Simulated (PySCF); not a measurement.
## [Hf(OH)2(NH2)2] (charge 0, multiplicity 1)

Level of theory: TPSSh-D3(BJ)/def2-TZVP // BP86-D3(BJ)/def2-SVP in PySCF.

| Item | Result |
|---|---|
| HOMO | -5.87 eV |
| dipole moment | 0.60 D |
| HOMO–LUMO gap | 5.71 eV |
| LUMO | -0.16 eV |
| charge on the central atom (Mulliken) | 1.51 e |
| total energy | -311.9164 Ha |
| cost | about 7 core-minutes (a rough figure) |

```xyz
11

Hf    -0.2993    -0.2720     0.3110
O     -1.3611     0.3725     1.8165
H     -1.7652     0.9502     2.4767
O      0.9348     1.0444    -0.4486
H      1.8552     1.3188    -0.5714
N     -1.4444    -0.9153    -1.2701
H     -1.2871    -0.6740    -2.2562
H     -2.3376    -1.4194    -1.2077
N      0.7246    -1.9201     0.9952
H      0.9766    -2.7508     0.4471
H      1.0433    -2.0699     1.9605
```
